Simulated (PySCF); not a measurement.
Gas-phase reaction: 3 GaF + I₂ → 2 GaI + GaF₃

Energies from PySCF (xtb for GFN2), thermal terms from the rigid-rotor harmonic-oscillator model, ideal gas at 1 bar. † marks an energy on the PBE0/def2-TZVP geometry and frequencies; other levels use their own. CCSD(T) freezes the core. All species are closed-shell singlets. I: scalar-relativistic def2 core potential, no spin-orbit coupling. Ga: all electrons, no relativistic terms. CCSD(T) isn't extrapolated to the basis-set limit; its ΔH°(298 K) is -214.3 kJ in def2-SVP and -201.2 kJ in def2-TZVPP. The harmonic model lacks anharmonicity and excited electronic states, which grow with temperature; levels with a mode under 35 cm⁻¹ are left out.

ΔH° and ΔS° at 298 K: CCSD(T)/def2-TZVPP† -201 kJ, -132 J/K; GFN2-xTB 106 kJ, -121 J/K; PBE/def2-SVP -174 kJ, -131 J/K.

Q: With the heat capacities included, give log10 K (1 bar) at 500, 800, 1000, 1400, 2500 K from CCSD(T)/def2-TZVPP†, GFN2-xTB, PBE/def2-SVP.

A: 
```tsv
T (K)	CCSD(T)/def2-TZVPP†	GFN2-xTB	PBE/def2-SVP
500	14.2	-17.3	11.4
800	6.4	-13.1	4.7
1000	3.8	-11.6	2.4
1400	0.9	-10.0	-0.1
2500	-2.3	-8.0	-2.8
```
